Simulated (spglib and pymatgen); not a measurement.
# Cs₂CoO₃ structure problem

```
CELL_PARAMETERS angstrom
      3.05347    -6.39639     0.00000
      3.05347     6.39639     0.00000
      0.00000     0.00000    13.99739
ATOMIC_POSITIONS crystal
  Cs 0.94285 0.05715 0.85955
  Cs 0.05715 0.94285 0.14045
  Cs 0.55715 0.44285 0.35955
  Cs 0.44285 0.55715 0.64045
  Cs 0.14001 0.85999 0.57705
  Cs 0.85999 0.14001 0.42295
  Cs 0.35999 0.64001 0.07705
  Cs 0.64001 0.35999 0.92295
  Co 0.76197 0.23803 0.67550
  Co 0.23803 0.76197 0.32450
  Co 0.73803 0.26197 0.17550
  Co 0.26197 0.73803 0.82450
  O  0.67775 0.32225 0.57526
  O  0.32225 0.67775 0.42474
  O  0.82225 0.17775 0.07526
  O  0.17775 0.82225 0.92474
  O  0.89511 0.10489 0.64165
  O  0.10489 0.89511 0.35835
  O  0.60489 0.39511 0.14165
  O  0.39511 0.60489 0.85835
  O  0.48282 0.01718 0.75000
  O  0.51718 0.98282 0.25000
  O  0.01718 0.48282 0.25000
  O  0.98282 0.51718 0.75000
```

**Question.** Compute the reciprocal basis b1, b2, b3 (a_i·b_j = 2π δ_ij).

**Answer.** rows in 1/Å:
```
 1.0289  -0.4912   0.0000
 1.0289   0.4912   0.0000
 0.0000   0.0000   0.4489
```

Zone volume 0.4537 Å⁻³.

**Question.** How many irreducible k-points remain of a Γ-centred 8×8×4 mesh, with time reversal?

**Answer.** 63 of 256.

Coordinates from mp-540730 of the Materials Project (computed, not measured). (spglib and pymatgen; tolerance 0.01 Å.)
